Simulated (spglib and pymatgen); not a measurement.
```
CELL_PARAMETERS angstrom
      3.51613    -2.02886     0.00000
      3.51613     2.02886     0.00000
     -2.26457     0.00000    17.58467
ATOMIC_POSITIONS crystal
  Te 0.23452 0.23452 0.72926
  Te 0.76548 0.76548 0.27074
  Te 0.96384 0.96384 0.88881
  Te 0.03616 0.03616 0.11119
  Te 0.85120 0.85120 0.57291
  Te 0.14880 0.14880 0.42709
  Pt 0.54232 0.54232 0.65012
  Pt 0.45768 0.45768 0.34988
  Pt 0.34704 0.34704 0.04206
  Pt 0.65296 0.65296 0.95794
```

Task: Give the reciprocal lattice vectors (with 2π) and the volume of the Brillouin zone.

Result: rows in 1/Å:
```
 0.8935  -1.5485   0.1151
 0.8935   1.5485   0.1151
 0.0000   0.0000   0.3573
```

Zone volume 0.9887 Å⁻³.

Task: Reduce the Γ-centred 6×6×2 Monkhorst–Pack mesh by symmetry and time reversal: how many points are left?

Result: 26 of 72.

Structure: Materials Project mp-570562, relaxed with DFT. (spglib and pymatgen; tolerance 0.01 Å.)
